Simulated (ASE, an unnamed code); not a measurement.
composition Al2Si2O7, cell Al16Si16O56, held well above this temperature first [in the CHGNet run: some atoms moved, others hardly; mean temperature 2416 K (target 2270 K); density 2.32 g/cm³, volume +3 % from the start cell's; mean pressure -0.9 GPa against a target of 0], 2270 K. 6 frames were taken from MD with ASE with the machine-learned potential CHGNet 0.3.0 and computed both with PBE run with the unnamed code and with the machine-learned potential CHGNet 0.3.0.

- plane-wave cutoff: 420 eV
- k-points: Γ only
- Fermi-Dirac width: 0.196 eV
- spin: not polarised; no spin-orbit coupling

The cell was prepared with CHGNet: 80 FIRE steps from the random lattice; melt: 1200 steps of 1.0 fs, 3570 K, NVT (Langevin); cool: 300 steps of 1.0 fs, 3570 to 2415 K, NVT (Langevin); cool: 400 steps of 1.0 fs, 2415 to 2270 K, Langevin with a Berendsen-type barostat every 10 steps; settle: 800 steps of 1.0 fs, 2270 K, Langevin with a Berendsen-type barostat every 10 steps; hold: 300 steps, 2270 K, NVT (Langevin) at the mean cell. The atoms began on random sites, so units and networks may differ from a laboratory melt's. On the run's last frame a denser k-mesh moved the forces by 0.022 eV/Å rms, the static pressure by -0.03 GPa and the free energy by -1 meV/atom, which is about how far such values are converged.

**Question.** Estimate the errors of the potential against DFT for these frames.

**Answer.** 
```yaml
rms force component in DFT: 2.19 eV/Å
rms force difference, CHGNet less DFT: 0.277 eV/Å
relative_force_difference: 13 %
slope of CHGNet against DFT forces: 0.99
rms_difference_of_relative_energies: 2.5 meV/atom
spread of DFT energies over the frames: 16.4 meV/atom
static pressure, CHGNet less DFT: -0.47 GPa
force_difference_by_element: Al 0.357, O 0.224, Si 0.345 eV/Å
```
Forces are off by 13 % of their rms size. The potential was trained on another code's PBE and PBE+U relaxation paths of database crystals (MPtrj), so part of the difference is that of settings: a denser k-mesh moves the DFT forces of one frame by 0.022 eV/Å rms and its pressure by -0.03 GPa.
